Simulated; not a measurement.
**Sensitivity of a calculation on Ag2MnSiO4 (P1, 8 atoms in the cell) to its settings**

```
CELL_PARAMETERS angstrom
     -2.26229     2.26229     4.53167
      2.26229    -2.26229     4.53167
      2.26229     2.26229    -4.53167
ATOMIC_POSITIONS crystal
  Ag 0.99559 0.99902 0.99547
  Ag 0.75826 0.24524 0.50079
  Mn 0.24762 0.74894 0.49425
  Si 0.49946 0.50435 0.00791
  O  0.62658 0.62693 0.51089
  O  0.12006 0.12454 0.49244
  O  0.37352 0.88053 0.99674
  O  0.87889 0.37045 0.00151
```
Moments meant for the start (each program seeds them in its own way; μB, in the order of the atoms Ag Ag Mn Si O O O O): 0.0 0.0 4.0 0.0 0.0 0.0 0.0 0.0.

Base run A: PBE+U, self-consistent single point.

Its settings: kpoints.mp_grid.grid = 4 4 5; hamiltonian.xc = pbe; hamiltonian.pseudopotentials = {kind: paw} (the program's default PAW files); hamiltonian.hubbard.sites = [{species: Mn, l: d, u_eff: 3.9}] eV; magnetization.spin_polarized = true; scf.occupations.method = methfessel_paxton; scf.occupations.width = 0.05 eV.

The starting cell was generated: these elements placed on a structure prototype, without a prior relaxation; it need not be a known phase or ordering of this composition. Its atoms were displaced at random. With one magnetic atom in the cell only a parallel order is possible. With U or open f shells several self-consistent states can exist. In the base run, with a pressure of about 41 GPa the cell is away from its equilibrium volume at this level. In the base run, forces exceed 1 eV/Å. The program's pressure includes its estimate of the finite-basis (Pulay) stress.

ΔF is the free energy per atom less that of run A. A dash stands where there is no value to compare (another energy zero or no entropy term, no result, no spin, no clean gap, or a mesh too coarse for one). Absolute energies have different zeros for different potentials, functionals, Hubbard and dispersion terms and are not compared across them.

These are the values that this program gave, and no reference: magnets with a U can end in a higher state.

Runs:
- B: kpoints.mp_grid.grid: 4 4 5 → 2 2 3; kpoints.mp_grid.shift: default → 0.5 0.5 0.5
- C: hamiltonian.xc: pbe → r2scan [r2SCAN+U]
- D: kpoints.mp_grid.grid: 4 4 5 → 3 3 4; scf.occupations.width: 0.05 eV → 0.1 eV
- E: hamiltonian.dispersion: default → d4 [PBE-D4+U]
- F: scf.occupations.method: methfessel_paxton → gaussian; scf.occupations.width: 0.05 eV → 0.3 eV
- G: 1 x 1 x 2 supercell, mesh divided and rounded up; kpoints.mp_grid.grid: 4 4 5 → 4 4 3
- H: scf.mixing.preconditioner: default (the program chose Kerker) → kerker
- I: hamiltonian.hubbard.projectors: default → all-electron-atomic
- J: scf.algorithm: default → direct_min
- K: scf.mixing.algorithm: default (the program chose MSR1) → anderson; scf.mixing.ndim: default → 4

| run | ΔF (meV/atom) | pressure (GPa) | largest force (eV/Å) | size of the net moment (μB/atom) | Hubbard energy (eV/atom) | k-points | valence electrons |
|---|---|---|---|---|---|---|---|
| A | 0.00 | 41.33 | 7.694 | 0.59 | 0.114 | 42 | 81 |
| B | 5.6 | 41.74 | 7.775 | 0.63 | 0.110 | 6 | 81 |
| C | – | 38.24 | 8.423 | 0.61 | 0.095 | 42 | 81 |
| D | 1.67 | 41.42 | 7.720 | 0.60 | 0.113 | 19 | 81 |
| E | – | 36.73 | 7.665 | 0.59 | 0.114 | 42 | 81 |
| F | -5.2 | 41.45 | 7.620 | 0.59 | 0.114 | 42 | 81 |
| G | -0.03 | 41.34 | 7.708 | 0.59 | 0.113 | 26 | 162 |
| H | 0.00 | 41.33 | 7.694 | 0.59 | 0.114 | 42 | 81 |
| I | – | 41.82 | 7.658 | 0.59 | 0.161 | 42 | 81 |
| J | 0.00 | 41.33 | 7.694 | 0.59 | 0.114 | 42 | 81 |
| K | 0.00 | 41.33 | 7.694 | 0.59 | 0.114 | 42 | 81 |

Run C against A: The pressure goes from 41.33 to 38.24 GPa, the largest force goes from 7.694 to 8.423 eV/Å and the size of the net moment hardly changes (0.59 to 0.61 μB/atom).

Run E against A: The pressure goes from 41.33 to 36.73 GPa, the largest force goes from 7.694 to 7.665 eV/Å and the size of the net moment stays at 0.59 μB/atom.

Run I against A: The pressure goes from 41.33 to 41.82 GPa, the largest force goes from 7.694 to 7.658 eV/Å and the size of the net moment stays at 0.59 μB/atom.

Keys are those of the program.
